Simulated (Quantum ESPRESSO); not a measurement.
# CsRb2ScCl6: field gradients at the nuclei

```yaml
crystal:
  lattice:
    - [0.00000, 5.74126, 5.74126]
    - [5.74126, 0.00000, 5.74126]
    - [5.74126, 5.74126, 0.00000]
  atoms:
    - { symbol: Cs, position: [0.50000, 0.50000, 0.50000] }
    - { symbol: Rb, position: [0.75000, 0.75000, 0.75000] }
    - { symbol: Rb, position: [0.25000, 0.25000, 0.25000] }
    - { symbol: Sc, position: [0.00000, 0.00000, 0.00000] }
    - { symbol: Cl, position: [0.78253, 0.21747, 0.21747] }
    - { symbol: Cl, position: [0.21747, 0.78253, 0.78253] }
    - { symbol: Cl, position: [0.21747, 0.78253, 0.21747] }
    - { symbol: Cl, position: [0.78253, 0.21747, 0.78253] }
    - { symbol: Cl, position: [0.21747, 0.21747, 0.78253] }
    - { symbol: Cl, position: [0.78253, 0.78253, 0.21747] }
```
The cell comes from the Materials Project (a computed structure). It is CsRb2ScCl6 in Fm-3m; whether this form has been observed was not checked. Stability against distortions was not tested. The run has no spin polarisation.

Convention: |Vzz| is the largest principal value, η_Q = (Vxx − Vyy)/Vzz, |C_Q| = |eQVzz/h|. Cores are frozen. Against all-electron runs on small test molecules, this scheme's |Vzz| missed by −3 to −9 % on Cl.

Quadrupole moments taken as inputs (sizes, barn, from the tables of PySCF and pymatgen): ¹³³Cs 0.00343, ⁸⁵Rb 0.276, ⁴⁵Sc 0.22, ³⁵Cl 0.0817.

Problem. What do the calculations give at each independent site (field gradients by PBE PAW (JTH datasets; density from pw.x of a modified build of Quantum ESPRESSO, gradients reconstructed from it by a script), 25 Ha, k-mesh 4×4×4 through Γ)?

Solution. 
```json
[
 {"site": "Cs (atom 1)", "site symmetry": "m-3m", "Vzz (a.u.)": "0", "η_Q": "–", "∣C_Q∣ (MHz)": "0 (¹³³Cs)"},
 {"site": "Rb (atoms 2, 3)", "site symmetry": "-43m", "Vzz (a.u.)": "0", "η_Q": "–", "∣C_Q∣ (MHz)": "0 (⁸⁵Rb)"},
 {"site": "Sc (atom 4)", "site symmetry": "m-3m", "Vzz (a.u.)": "0", "η_Q": "–", "∣C_Q∣ (MHz)": "0 (⁴⁵Sc)"},
 {"site": "Cl (atoms 5, 6, 7, 8, 9, 10)", "site symmetry": "4mm", "Vzz (a.u.)": "0.447", "η_Q": "0.00", "∣C_Q∣ (MHz)": "8.59 (³⁵Cl)"}
]
```
